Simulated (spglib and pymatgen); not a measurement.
# KLuBeF₆: a form to analyse

Space group P2₁/m (No. 11); a = 6.392 Å, b = 5.732 Å, c = 7.005 Å, α = γ = 90.00°, β = 113.12°

```csv
atom,site,symmetry,x,y,z
K,2e,m,0.0711,0.2500,0.2032
Lu,2e,m,0.3905,0.2500,0.8217
Be,2e,m,0.2339,0.7500,0.4644
F,4f,1,0.7650,0.0308,0.4015
F,2e,m,0.5582,0.2500,0.5952
F,4f,1,0.3250,0.5011,0.0340
F,2e,m,0.0096,0.7500,0.2617
```

Task: List the spots of the zero-order Laue zone for the beam along [001].

Result: one of each Friedel pair, out to 0.55 1/Å (kinematic intensities, thin crystal, no double diffraction; above 0.5 % of the strongest):

```
hkl     g (1/Å)  d (Å)  I (%)
------  -------  -----  -----
100       0.170  5.878     11
110       0.244  4.104     16
1 -1 0    0.244  4.104     16
020       0.349  2.866     70
210       0.382  2.615     10
2 -1 0    0.382  2.615     10
120       0.388  2.576    0.8
1 -2 0    0.388  2.576    0.8
220       0.487  2.052     46
2 -2 0    0.487  2.052     46
300       0.510  1.959     21
310       0.539  1.854     36
3 -1 0    0.539  1.854     36
130       0.550  1.817     15
1 -3 0    0.550  1.817     15
```

Coordinates from mp-1211243 of the Materials Project (computed, not measured). (spglib and pymatgen; tolerance 0.01 Å.)
